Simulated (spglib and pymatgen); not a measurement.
Space group Pm-3m (No. 221); a = b = c = 3.317 Å, α = β = γ = 90.00°

```tsv
atom	site	symmetry	x	y	z
Zr	1b	m-3m	0.5000	0.5000	0.5000
Ir	1a	m-3m	0.0000	0.0000	0.0000
```

Q: Do the factor-group analysis of the Γ-point phonons.

A: Point group m-3m, 2 atoms in the primitive cell, 6 modes. Γ = 2T1u. Acoustic: T1u. IR active: T1u. Raman active: none. Silent: none. (Labels as in phonopy's character tables, standard setting.)

Structure: Materials Project mp-11484, relaxed with DFT. By spglib and pymatgen, symprec 0.01 Å.
